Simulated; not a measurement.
Input (CCSD(T)/def2-SVPD):

Input for the program:
```yaml
crystal:
  periodic: [false, false, false]
  atoms:
    - {symbol: Ta, position_ang: [0.00000000, 0.00000000, 0.00000000]}
    - {symbol: H, position_ang: [1.25962295, -0.25206826, 1.16703599]}
    - {symbol: H, position_ang: [-1.24330471, 0.99115504, 0.69567699]}
    - {symbol: H, position_ang: [-0.67284907, -1.53082799, -0.46475929]}
    - {symbol: H, position_ang: [0.65653083, 0.79174121, -1.39795369]}
basis:
  gaussian:
    orbitals: def2-SVPD
total_charge: 1
magnetization: {spin_polarized: false}
correlation: {method: ccsd_t, electrons: outside_noble_gas}
output: {forces: true}
```

Output:

```
Functional definition: HF
integrals: 0.04 GiB planned
640 factors; integrals over basis functions are off by at most 9.3e-4 eV
mean field: 0.12 GiB planned
mean field evaluation 1: about -1586.1849 eV, gradient 1.5e1 eV
mean field evaluation 2: about -1586.1845 eV, gradient 1.5e1 eV
mean field evaluation 4: about -1587.0792 eV, gradient 1.2e0 eV
mean field evaluation 8: about -1587.0861 eV, gradient 6.1e-5 eV
mean field evaluation 16: about -1587.0861 eV, gradient 8.4e-7 eV
mean field -1587.08612085 eV, -58.3243391755 hartree, gradient 8.4e-7 eV, S^2 0.000000; 0 other end points of the search recorded, 0 dependent functions left out
4 core orbitals not correlated
reference -1587.08612085 eV, -58.3243391755 hartree; 4, 4 occupied and 59, 59 virtual orbitals, 640 factors
densities: 0.17 GiB planned
second order -3.58173283 eV of doubles, -0.00000000 eV of singles
coupled cluster: 0.14 GiB planned
cycle   1  -4.15656412 eV  change   -5.7e-1 eV  update   7.7e-2
cycle   2  -4.44141102 eV  change   -2.8e-1 eV  update   3.1e-2
cycle   3  -4.48130838 eV  change   -4.0e-2 eV  update   1.2e-2
cycle   4  -4.47692043 eV  change    4.4e-3 eV  update   4.2e-3
cycle   5  -4.47638278 eV  change    5.4e-4 eV  update   1.0e-3
cycle   6  -4.47644906 eV  change   -6.6e-5 eV  update   2.1e-4
cycle   7  -4.47651033 eV  change   -6.1e-5 eV  update   5.7e-5
cycle   8  -4.47653627 eV  change   -2.6e-5 eV  update   1.7e-5
cycle   9  -4.47653050 eV  change    5.8e-6 eV  update   5.5e-6
cycle  10  -4.47652965 eV  change    8.4e-7 eV  update   2.0e-6
perturbative correction -0.10670378 eV, -0.0039212917 hartree
the calculation of the forces begins
Total energy: -1591.66935428 eV, -58.4927698976 hartree
Atom 0 at     0.000000     0.000000     0.000000 Å, force     0.000000     0.000000     0.000000 eV/Å
Atom 1 at     1.259623    -0.252068     1.167036 Å, force     0.144793    -0.028975     0.134151 eV/Å
Atom 2 at    -1.243305     0.991155     0.695677 Å, force    -0.142918     0.113933     0.079968 eV/Å
Atom 3 at    -0.672849    -1.530828    -0.464759 Å, force    -0.077344    -0.175968    -0.053424 eV/Å
Atom 4 at     0.656531     0.791741    -1.397954 Å, force     0.075468     0.091010    -0.160695 eV/Å
Dipole moment:     0.000000     0.000000     0.000000 e Å
```

The spin state was set by rule; other spins were not relaxed.
